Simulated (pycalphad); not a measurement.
CALPHAD calculation (pycalphad, COST 507 light-alloy database (1999)), 1 atm. These are 1990s assessments: newer ones move some temperatures and phases. Phase fractions are per mole of atoms. Diffusion is slow at the low end, where real alloys seldom reach equilibrium.

Task: Give the equilibrium state of Ti-81.5W (at.%) at 3250 K.

Result: bcc, fraction 0.669, with 91.9 W at.%; liquid, fraction 0.331, with 60.5 W at.%.

Task: Give the equilibrium state of Ti-81.5W (at.%) at 650 K.

Result: bcc, fraction 0.994, with 82.0 W at.%; hcp, fraction 0.006, with 0.01 W at.%.
